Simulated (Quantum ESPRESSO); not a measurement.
pw.x input (Quantum ESPRESSO 7.5; PBE, PseudoDojo stringent norm-conserving files, scalar-relativistic):

```
&CONTROL
  calculation = 'scf'
  pseudo_dir = './pseudo'
  outdir = './out'
  tprnfor = .true.
  tstress = .true.
/
&SYSTEM
  ibrav = 0
  nat = 4
  ntyp = 3
  ecutwfc = 104.0
  ecutrho = 416.0
  occupations = 'smearing'
  smearing = 'fd'
  degauss = 0.002
  nbnd = 46
/
&ELECTRONS
  conv_thr = 4e-10
/
ATOMIC_SPECIES
Sc 44.9559 Sc.upf
Se 78.9710 Se.upf
Ag 107.8682 Ag.upf
CELL_PARAMETERS angstrom
  3.856383842786   0.000000000000   0.000000000000
 -1.928191921393   3.339726374597   0.000000000000
  0.000000000000   0.000000000000   6.455371006000
ATOMIC_POSITIONS crystal
Sc   0.000000000000   0.000000000000   0.000000000000
Se   0.333333333333   0.666666666667   0.237278704500
Se   0.666666666667   0.333333333333   0.762721295500
Ag   0.000000000000   0.000000000000   0.500000000000
K_POINTS automatic
9 9 4 0 0 0
```

End of the output:

```

[...]
     the Fermi energy is    12.4933 ev
!    total energy              =   -1760.19405159 Ry
     estimated scf accuracy    <          9.1E-11 Ry
     smearing contrib. (-TS)   =      -0.00000006 Ry
     internal energy E=F+TS    =   -1760.19405153 Ry
     The total energy is F=E-TS. E is the sum of the following terms:
     one-electron contribution =   -1366.02352201 Ry
     hartree contribution      =     649.68411585 Ry
     xc contribution           =    -178.13679680 Ry
     ewald contribution        =    -865.71784857 Ry
     convergence has been achieved in  10 iterations
     Forces acting on atoms (cartesian axes, Ry/au):
     atom    1 type  1   force =     0.00000000   -0.00000000    0.00000000
     atom    2 type  2   force =     0.00000000   -0.00000000   -0.00290398
     atom    3 type  2   force =    -0.00000000   -0.00000000    0.00290398
     atom    4 type  3   force =     0.00000000   -0.00000000    0.00000000
     Total force =     0.004107     Total SCF correction =     0.000057
     Computing stress (Cartesian axis) and pressure
          total   stress  (Ry/bohr**3)                   (kbar)     P=       42.26
   0.00027465  -0.00000000   0.00000000           40.40       -0.00        0.00
  -0.00000000   0.00027465   0.00000000           -0.00       40.40        0.00
   0.00000000  -0.00000000   0.00031256            0.00       -0.00       45.98
```
In a gapped system the printed Fermi energy is only some level inside the gap.

Spin-orbit coupling is not included.

Geometry relaxed with PBEsol.
